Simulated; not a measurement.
Ca2CoSi2O7, space group P-42_1m: J_ij.

Level of theory: PBEsol with U = 4.9 eV on Co d; plane-wave spin-polarised DFT, collinear, default PAW files, exchange couplings from one run's states. Run with cutoff 420 eV, 4×4×6 k-mesh, Fermi-Dirac occupations, smearing width 0.02 eV, search for lower states off, 4×4×6 mesh for the sums, bands up to c130, rigid moments, PAW set soft 2, starting moments on Co, summing to 0 μB. Functional: PBEsol with U = 4.9 eV on Co d. The state is antiferromagnetic and need not be the lowest. Couplings at rigid moments, which can miss size and sign. The cell is a database entry; whether it is the phase that this substance takes at low temperature was not checked, so the results belong to this structure alone. The program's own search for lower states was off in the run that this rests on.

J_ij by shell of neighbours. Convention: E = -sum over ordered pairs i != j of J_ij e_i.e_j, unit vectors, each pair twice; J > 0 favours parallel moments.

```tsv
from	to	distance (Å)	count	J_ij (meV)
Co5	Co	5.03	2	0.00237
Co5	Co	5.55	4	-0.521
Co5	Co	7.49	8	-0.0016
Co5	Co	7.84	4	-0.00638
Co5	Co	9.32	8	-1.5e-4
Co5	Co	10.05	2	-9.0e-5
Co5	Co	11.09	4	6.0e-5
```

In doubt: couplings from runs with rigid moments are approximate, which bears on exchange couplings and what follows from them.

Question: What are the main numbers here, and why do they look so?

The strongest coupling is negative, which favours opposed moments, and the two atoms that it joins are opposed in this run. The largest J_ij, -0.521 meV, joins Co and Co at 5.55 Å; values above a tenth of it reach out to 5.55 Å.

Measured cost of this study's runs, whether or not they are used above (Ca2CoSi2O7, 24 atoms, k-mesh 4×4×6), all on 1 × NVIDIA GB200 (shared by up to 2 runs) with 32 threads of Arm Neoverse V2, shared host:

| run | level | cutoff | runs | wall time |
| --- | --- | --- | --- | --- |
| SCF | PBEsol+U, spin-polarised | 420 eV | 3 | 2.8 to 8 s each |
| SCF, exchange couplings and bands, from a saved state | PBEsol+U, spin-polarised | 420 eV | 10 | 8.5 to 20 s each |
| SCF, exchange couplings and bands, from a saved state | PBEsol, spin-polarised | 420 eV | 1 | 11 s |
| SCF, exchange couplings and bands, from a saved state (altered settings) | PBEsol+U, spin-polarised | 420 eV | 3 | 6.7 to 13 s each |
| SCF, exchange couplings and bands, from a saved state | LDA+U, spin-polarised | 420 eV | 1 | 11 s |
| SCF and magnetic anisotropy, from a saved state | PBEsol+U, spin-polarised | 420 eV | 1 | 16 s |
| SCF, exchange couplings and bands, from a saved state | r2SCAN+U, spin-polarised | 500 eV | 1 | 13 s |

Each time is that of one step. Some steps read the files of earlier runs, which need not all be listed here.

[Logs and program files are shortened in this print: banners, set-up blocks, solver, clock and traceback lines can be left out without a mark of their own.]

[Logs are printed without paths, hosts, clocks, repeated set-up lines and the standing remarks that a program may print on its own settings, such as how far it seeks lower states.]

[Hosts, paths, dates, database ids (printed as entryN), source tags and the programs' standing remarks are cut or masked in the printed files.]

[Where a cell is said to come from a database of computed structures, the database is the Materials Project.]
